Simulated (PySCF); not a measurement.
C2H4F, SMILES [CH2]CF, multiplicity 2.

Coordinates come from a TPSSh-D3(BJ)/def2-TZVP optimisation. The isomer is the one that the SMILES or the coordinates give; other isomers of the formula were not compared.

All values below come from TDA-M06-2X/def2-SVPD run with PySCF.

Vertical excitations. 

Computed excitation energies, oscillator strengths and character:
```
state    energy (eV)  λ (nm)      f                                                                                                          main pairs
-------  -----------  ------  -----  ------------------------------------------------------------------------------------------------------------------
root 1          6.04     205  0.012                                                                                α HOMO→LUMO 61 %, β HOMO−1→LUMO 28 %
root 2          6.11     203  0.005                                                                                α HOMO→LUMO 28 %, β HOMO−1→LUMO 60 %
root 3          6.28     198  0.003                                                                                β HOMO→LUMO 62 %, β HOMO−2→LUMO 31 %
root 4          6.87     180  0.012                                                                                                  α HOMO→LUMO+1 78 %
root 5          7.31     170  0.004  α HOMO→LUMO+2 32 %, α HOMO→LUMO+3 10 %, α HOMO→LUMO+1 9 %, α HOMO→LUMO+4 7 %, β HOMO−2→LUMO 22 %, β HOMO→LUMO 12 %
root 6          7.49     165  0.012                                        α HOMO→LUMO+2 20 %, α HOMO→LUMO+3 11 %, β HOMO−2→LUMO 37 %, β HOMO→LUMO 19 %
root 7          7.77     160  0.030                                                          α HOMO→LUMO+3 57 %, α HOMO→LUMO+2 27 %, α HOMO→LUMO+6 11 %
root 8          8.45     147  0.009                                                                              α HOMO→LUMO+4 53 %, α HOMO→LUMO+5 32 %
root 9          8.82     141  0.030                                      α HOMO→LUMO+6 29 %, α HOMO→LUMO+5 28 %, α HOMO→LUMO+4 14 %, α HOMO→LUMO+3 12 %
root 10         9.19     135  0.003                                                          α HOMO→LUMO+7 23 %, α HOMO→LUMO+5 18 %, β HOMO−3→LUMO 36 %
```
Unrestricted roots are not spin-pure.
